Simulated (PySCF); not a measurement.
SMILES C(=C\[Si](F)(F)F)/[SiH](C)C (C4H9F3Si2) (GFN2-xTB optimised geometry):

```
18

Si    -0.599    -0.770     0.000
F      0.991    -0.770     0.000
F     -0.965    -1.269    -1.465
F     -0.991     0.770     0.000
C     -1.382    -1.744     1.373
C     -2.222    -1.247     2.285
Si    -3.015    -2.273     3.671
C     -1.634    -3.063     4.715
C     -4.092    -3.626     2.877
H     -1.132    -2.797     1.429
H     -2.468    -0.195     2.229
H     -3.835    -1.367     4.492
H     -1.017    -3.731     4.120
H     -2.046    -3.642     5.535
H     -0.980    -2.308     5.141
H     -4.875    -3.195     2.259
H     -4.571    -4.241     3.633
H     -3.502    -4.284     2.244
```

Method: PySCF with PBE0/def2-SVP.

Question: What are the frontier orbital energies and the dipole moment?

Answer: HOMO-2 -9.37 eV, HOMO-1 -8.77 eV, HOMO -8.49 eV, LUMO -1.49 eV, LUMO+1 1.07 eV; dipole moment 3.78 D.

Meta-Löwdin charges at PBE0/def2-SVP: Si1 1.53, F2 -0.46, F3 -0.46, F4 -0.46, C5 -0.37, C6 -0.27, Si7 0.75, C8 -0.54, C9 -0.54, H10 0.11, H11 0.12, H12 -0.11, H13 0.12, H14 0.12, H15 0.12, H16 0.12, H17 0.12, H18 0.12.
